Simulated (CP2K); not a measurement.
CP2K 2026.2, DFT, PBE, Gaussian and plane waves, DZVP-MOLOPT bases, GTH-PBE potentials: cubic fluorite HfO2, atoms displaced (Hf32O64), 96 atoms. Basis and mesh were picked for this test and aren't claimed converged.

| Item | Result |
|---|---|
| cell | 10.16, 10.16, 10.16 Å; 90, 90, 90° |
| distance to the nearest atom | 2.09 to 2.20 Å |
| SCF method | orbital transformation (no DIAGONALIZATION or MIXING section) |
| task | scf |
| basis | Hf=DZVP-MOLOPT-SR-GTH-q12 O=DZVP-MOLOPT-SR-GTH-q6 |
| GLOBAL/RUN_TYPE | ENERGY_FORCE |
| GLOBAL/PRINT_LEVEL | LOW |
| QS/METHOD | GPW |
| QS/EPS_DEFAULT | 1e-12 |
| MGRID/CUTOFF | 400 Ry |
| MGRID/REL_CUTOFF | 50 Ry |
| SCF/SCF_GUESS | ATOMIC |
| SCF/EPS_SCF | 1e-06 |
| SCF/MAX_SCF | 25 |
| SCF/OT/MINIMIZER | DIIS |
| SCF/OT/PRECONDITIONER | FULL_SINGLE_INVERSE |
| SCF/OUTER_SCF/MAX_SCF | 12 |
| SCF/OUTER_SCF/EPS_SCF | 1e-06 |
| GLOBAL/PREFERRED_DIAG_LIBRARY | ELPA (default) |
| SCF/OT/ALGORITHM | STRICT (default) |
| SCF/OT/N_HISTORY_VEC | 7 (default) |
| MGRID/NGRIDS | 4 (default) |
| basis functions | 1664 |

It runs on a single node (AMD EPYC (Zen 5), 96 cores on 1 socket, no SMT, 12 L3 cache groups).

Wall times, medians of two to five repeats, each run alone on the node (launch to exit). Processes are pinned to neighbouring cores unless said otherwise. Build: conda-forge: MPICH, OpenMP, OpenBLAS, FFTW, ScaLAPACK, ELPA, COSMA, DBCSR on BLAS. Other compilers and libraries give other times. Scratch files lie in a memory file system.

Measured:

```csv
cores,layout,wall time
8,8 ranks,72.7 s
16,16 ranks,38.5 s
24,24 ranks,24.8 s
48,48 ranks,16.3 s
64,64 ranks,14.3 s
```

Problem. Fit T(p) = s + w/p to these times and predict the runs with 32 ranks and with 96 ranks. How well does the fit hold?

Solution. A fit of relative deviations gives s = 5.78 s and w = 509 core-seconds; it misses the rows shown by at most 8 %.

```
cores    layout     fit  measured  measured against fit
-----  --------  ------  --------  --------------------
32     32 ranks  21.7 s    20.1 s                  -7 %
96     96 ranks  11.1 s    16.5 s                 +49 %
```

The fit holds no term that grows with the count of cores, while message passing and waiting (mp_*) rises from 1.7 s on 64 cores to 4.5 s on 96.

Efficiency, counted from 8 cores, stays above one half up to 64 cores and is 37 % at 96. The shortest time, 14 s, comes at 64 cores; at 96 the run, laid out as 96 ranks, is slower again (17 s). The share that grows most is that of message passing and waiting (mp_*): from 6.9 % of the time on 8 cores to 27 % on 96. The largest part on 96 cores, message passing and waiting (mp_*), takes 5.0 s on 8 and 4.5 s there.
